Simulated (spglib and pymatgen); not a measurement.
# TlAsPd$_{5}$ in P4/mmm

```cif
data_AsPd5Tl
_chemical_formula_sum 'Tl1 As1 Pd5'
_space_group_name_H-M_alt 'P4/mmm'
_space_group_IT_number 123
_space_group_name_Hall '-P 4 2'
_cell_length_a 4.03957
_cell_length_b 4.03957
_cell_length_c 7.10550
_cell_angle_alpha 90.000
_cell_angle_beta 90.000
_cell_angle_gamma 90.000
loop_
_atom_site_label
_atom_site_type_symbol
_atom_site_symmetry_multiplicity
_atom_site_Wyckoff_symbol
_atom_site_fract_x
_atom_site_fract_y
_atom_site_fract_z
_atom_site_occupancy
Tl1 Tl 1 c 0.50000 0.50000 0.00000 1
As1 As 1 b 0.00000 0.00000 0.50000 1
Pd1 Pd 1 a 0.00000 0.00000 0.00000 1
Pd2 Pd 4 i 0.00000 0.50000 0.29276 1
```

Problem. What layers does a cut along (001) meet, and what is the surface unit cell?

Solution. Surface mesh 4.040 Å × 4.040 Å, angle 90.0°, area 16.32 Å². The stacking repeats (up to a lateral shift) every 7.106 Å. Layers (atoms within 0.1 Å grouped), per mesh:

| layer | height (Å) | atoms | gap to next (Å) |
|---|---|---|---|
| 1 | 0.00 | Pd Tl | 2.08 |
| 2 | 2.08 | Pd2 | 1.47 |
| 3 | 3.55 | As | 1.47 |
| 4 | 5.03 | Pd2 | 2.08 |

The structure is the DFT-relaxed one (GGA, GGA+U or r2SCAN) of Materials Project entry mp-11873. (spglib and pymatgen; tolerance 0.01 Å.)
